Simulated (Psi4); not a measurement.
C3H8O, charge -1, doublet, at the geometry of the source list (a state made from the parent by changing its charge; the spin is typed, not shown lowest) (a gas-phase anion, which may not be bound at this level); HF/6-31G (Psi4).

The Psi4 input:
```
memory 2 GB

molecule mol {
-1 2
C    -1.077100    0.685900   -0.085300
C    -0.007300   -0.395100   -0.243900
C     1.376400    0.137500    0.109500
O    -0.259000   -1.496600    0.611100
H    -0.855000    1.529400   -0.732400
H    -1.103200    1.028800    0.946000
H    -2.059500    0.297200   -0.348900
H    -0.003800   -0.743100   -1.292200
H     1.383000    0.471700    1.142900
H     2.112200   -0.652800   -0.002300
H     1.638800    0.967000   -0.540300
H    -1.145400   -1.830100    0.435900
}

set {
  basis 6-31g
  reference uhf
  stability_analysis follow
  scf_type pk
}

energy('scf')
print_variables()
```

What the program printed (banner, timings and long lists left out):

```
   => Loading Basis Set <=

    Name: 6-31G
    Role: ORBITAL
    Keyword: BASIS

         ---------------------------------------------------------
                                   SCF
               by Justin Turney, Rob Parrish, Andy Simmonett
                          and Daniel G. A. Smith
                              UHF Reference
         ---------------------------------------------------------

  ==> Geometry <==

    Molecular point group: c1
    Full point group: C1

    Geometry (in Angstrom), charge = -1, multiplicity = 2:

       Center              X                  Y                   Z               Mass
    ------------   -----------------  -----------------  -----------------  -----------------
         C           -1.065913384447     0.980982660994    -0.197587869431    12.000000000000
         C            0.003886615553    -0.100017339006    -0.356187869431    12.000000000000
         C            1.387586615553     0.432582660994    -0.002787869431    12.000000000000
         O           -0.247813384447    -1.201517339006     0.498812130569    15.994914619570
         H           -0.843813384447     1.824482660994    -0.844687869431     1.007825032230
         H           -1.092013384447     1.323882660994     0.833712130569     1.007825032230
         H           -2.048313384447     0.592282660994    -0.461187869431     1.007825032230
         H            0.007386615553    -0.448017339006    -1.404487869431     1.007825032230
         H            1.394186615553     0.766782660994     1.030612130569     1.007825032230
         H            2.123386615553    -0.357717339006    -0.114587869431     1.007825032230
         H            1.649986615553     1.262082660994    -0.652587869431     1.007825032230
         H           -1.134213384447    -1.535017339006     0.323612130569     1.007825032230

  Running in c1 symmetry.

  Rotational constants: A =      0.28889  B =      0.27105  C =      0.15984 [cm^-1]
  Rotational constants: A =   8660.81539  B =   8125.88993  C =   4791.80887 [MHz]
  Nuclear repulsion =  135.092941730270951

  Charge       = -1
  Multiplicity = 2
  Electrons    = 35
  Nalpha       = 18
  Nbeta        = 17

  ==> Algorithm <==

  SCF Algorithm Type is PK.
  DIIS enabled.
  MOM disabled.
  Fractional occupation disabled.
  Guess Type is SAD.
  Energy threshold   = 1.00e-06
  Density threshold  = 1.00e-06
  Integral threshold = 1.00e-12

  ==> Primary Basis <==

  Basis Set: 6-31G
    Blend: 6-31G
[...]
  Energy and wave function converged.

    Wavefunction stable under totally symmetric rotations.
    Lowest totally symmetric eigenvalue: 0.042823
    Lowest UHF->UHF stability eigenvalues:
       A 0.042823

    Stability analysis over.

  ==> Post-Iterations <==

   @Spin Contamination Metric:   3.031045760E-03
   @S^2 Expected:                7.500000000E-01
   @S^2 Observed:                7.530310458E-01
   @S   Expected:                5.000000000E-01
   @S   Observed:                5.000000000E-01

    Orbital Energies [Eh]
    ---------------------

    Alpha Occupied:

[...]
    Alpha Virtual:

[...]
      52A      2.390338

    Beta Occupied:

[...]
    Beta Virtual:

[...]
    Final Occupation by Irrep:
              A
    DOCC [    17 ]
    SOCC [     1 ]
    NA   [    18 ]
    NB   [    17 ]

  @UHF Final Energy:  -192.83839483089037

   => Energetics <=

    Nuclear Repulsion Energy =            135.0929417302709510
    One-Electron Energy =                -536.5935930738828574
    Two-Electron Energy =                 208.6622565127215694
    Total Energy =                       -192.8383948308903655

  UHF NO Occupations:
  HONO-2 :   16  A 1.9996638
  HONO-1 :   17  A 1.9991348
  HONO-0 :   18  A 1.0000000
  LUNO+0 :   19  A 0.0008652
  LUNO+1 :   20  A 0.0003362
  LUNO+2 :   21  A 0.0000963
  LUNO+3 :   22  A 0.0000676

Computation Completed

Properties will be evaluated at   0.000000,   0.000000,   0.000000 [a0]

Properties computed using the SCF density matrix

 Multipole Moments:

 ------------------------------------------------------------------------------------
     Multipole            Electronic (a.u.)      Nuclear  (a.u.)        Total (a.u.)
 ------------------------------------------------------------------------------------

 L = 1.  Multiply by 2.5417464519 to convert [e a0] to [Debye]
 Dipole X            :          1.0953067            0.0518634            1.1471701
 Dipole Y            :         -1.6853141            3.2085858            1.5232717
 Dipole Z            :          0.8057686           -1.2065666           -0.4007980
 Magnitude           :                                                    1.9485880

 ------------------------------------------------------------------------------------

  Variable Map:
  ----------------------------------------------------------------------------
[...]
  Array Variable Map:
  ----------------------------------------------------------------------------
[...]
[...]
```
